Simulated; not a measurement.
Input file for Be3, SMILES [Be]1[Be][Be]1, ωB97X-V/def2-TZVPD. Geometry optimised at B3LYP-D3(BJ)/def2-TZVPD.

Input for the program:
```yaml
crystal:
  periodic: [false, false, false]
  atoms:
    - {symbol: Be, position_ang: [-1.26281599, 0.00000000, 0.00000000]}
    - {symbol: Be, position_ang: [0.63140800, -1.09363073, 0.00000000]}
    - {symbol: Be, position_ang: [0.63140800, 1.09363073, 0.00000000]}
basis:
  gaussian:
    orbitals: def2-TZVPD
hamiltonian:
  xc: {name: wB97X-V}
```

Program output:

```
WARN dft: RAYON_NUM_THREADS=1 ignored (pool sized by the plan → 1); use --threads N
Functional definition: wB97X-V
integrals: 0.02 GiB planned
471 factors; their error is unknown
integrals: 0.05 GiB planned
219 factors; integrals over basis functions are off by at most 1.7e-5 eV
mean field: 0.18 GiB planned
mean field evaluation 1: about -1197.1428 eV, gradient 6.8e0 eV
mean field evaluation 2: about -1197.7152 eV, gradient 3.8e0 eV
mean field evaluation 4: about -1197.8763 eV, gradient 6.0e-1 eV
mean field evaluation 8: about -1197.8978 eV, gradient 7.6e-2 eV
mean field -1197.89781724 eV, -44.0219328194 hartree, gradient 5.2e-5 eV, S^2 0.000000; 0 other end points of the search recorded, 0 dependent functions left out
reference -1197.89781536 eV, -44.0219327503 hartree; 6, 6 occupied and 60, 60 virtual orbitals, 471 factors
Total energy: -1197.89781536 eV, -44.0219327503 hartree
```

The run converged.
